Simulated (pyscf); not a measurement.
H₃Si–SiH₂–GeH₃ + H₂O + HF → HO–SiH(SiH₃)–GeH₃ + H₂ + HF (multi-bond step; singlet surface; H–Si, H–O, F–H broken, O–Si, H–H, F–H formed). Single points on ωB97X-D3(BJ)/def2-SVP structures (PySCF, gas phase). Energies in kcal/mol from the separated reactants.

```
level                   barrier  reaction energy
----------------------  -------  ---------------
ωB97X-D3(BJ)/def2-TZVP      [?]              [?]
r²SCAN/def2-TZVP           14.5            -13.6
B3LYP-D3(BJ)/def2-TZVP     18.2            -13.4
PBE0-D3(BJ)/def2-TZVP      16.6            -11.1
M06-2X/def2-TZVP            [?]            -14.7
ωB97M-D3(BJ)/def2-TZVP     20.4            -12.5
```

Problem. Complete the blanks.

Solution. 
- ωB97X-D3(BJ)/def2-TZVP, barrier: 20.6
- ωB97X-D3(BJ)/def2-TZVP, reaction energy: -12.9
- M06-2X/def2-TZVP, barrier: 20.0

The functionals in the table span 6.1 kcal/mol in this barrier, from r²SCAN to ωB97X-D3(BJ)/def2-TZVP. On the reactant side the descent ends in a complex, 8.0 kcal/mol under the separated species and 28.5 kcal/mol under the saddle at ωB97X-D3(BJ)/def2-TZVP. On the product side the descent ends in a bound adduct (not fully relaxed), 10.6 kcal/mol under the separated species and 44.1 kcal/mol under the saddle at ωB97X-D3(BJ)/def2-TZVP. This is the saddle that the search found; another between the same sides may lie lower. Elements up to Kr have no core potential and no relativistic terms here.
